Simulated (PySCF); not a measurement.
Gas-phase reaction: 2 SnHCl + Cl2 + H2 ⇌ 2 SnH2Cl2

Computed with PySCF and rigid-rotor harmonic-oscillator thermochemistry at 1 bar. † marks an energy on the PBE0/def2-TZVP geometry and frequencies. MP2 freezes the core. All species are closed-shell singlets. Sn: scalar-relativistic def2 core potential, no spin-orbit coupling. SnHCl, SnH2Cl2: computed as isolated molecules; such fragments, hydroxides, amides, oligomers or adducts are transient or little studied in the gas. MP2 isn't extrapolated to the basis-set limit.

r2SCAN/def2-TZVP† gives ΔH°(298 K) = -412 kJ.

What do MP2/def2-TZVPP†, M06-2X/def2-TZVP†, MP2/def2-SVP† give?

MP2/def2-TZVPP†: -423 kJ; M06-2X/def2-TZVP†: -418 kJ; MP2/def2-SVP†: -466 kJ. For scale, ΔH°(298 K) is -412 kJ at this level, -407 kJ at ωB97M-V/def2-TZVP†, and runs from -466 to -68 kJ over the 18 levels computed.
